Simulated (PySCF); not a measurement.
Gas-phase reaction: 3 BHCl₂ + 2 BCl ⇌ BH₃ + 4 BCl₂

Energies from PySCF, thermal terms from the rigid-rotor harmonic-oscillator model, ideal gas at 1 bar. † marks an energy on the PBE0/def2-TZVP geometry and frequencies; other levels use their own. MP2 and CCSD(T) freeze the core. 6-31G* has spherical d functions here. Open shells (unrestricted): BCl₂ (multiplicity 2); the rest are closed-shell singlets. B3LYP is the form with VWN-RPA correlation. MP2 isn't extrapolated to the basis-set limit; its ΔH°(298 K) is 325.1 kJ in def2-SVP and 339.8 kJ in def2-TZVPP. CCSD(T) isn't extrapolated to the basis-set limit; its ΔH°(298 K) is 372.4 kJ in def2-SVP and 377.7 kJ in def2-TZVPP. The harmonic model lacks anharmonicity and excited electronic states, which grow with temperature; levels with a mode under 35 cm⁻¹ are left out.

```
level                ΔE electronic, kJ  ΔH°(298 K), kJ  ΔS°(298 K), J/K  ΔG°(1000 K), kJ
-------------------  -----------------  --------------  ---------------  ---------------
B3LYP/6-31G*                       325             317               39              278
B3LYP/def2-TZVP†                   322             314               39              276
CCSD(T)/def2-TZVPP†                386             378               39              339
HF/6-31G*                          208             198               39              159
HF/def2-TZVP†                      215             208               39              169
M06-2X/def2-TZVP†                  332             324               39              285
MP2/def2-SVP†                      333             325               39              286
PBE/def2-SVP                       302             294               39              255
PBE0/def2-QZVP†                    292             284               39              246
PBE0/def2-SVP†                     296             288               39              249
ωB97M-V/def2-TZVP†                 397             389               39              350
```
ΔH° is lowest at HF/6-31G* and highest at ωB97M-V/def2-TZVP†. No reference value is set beside these.
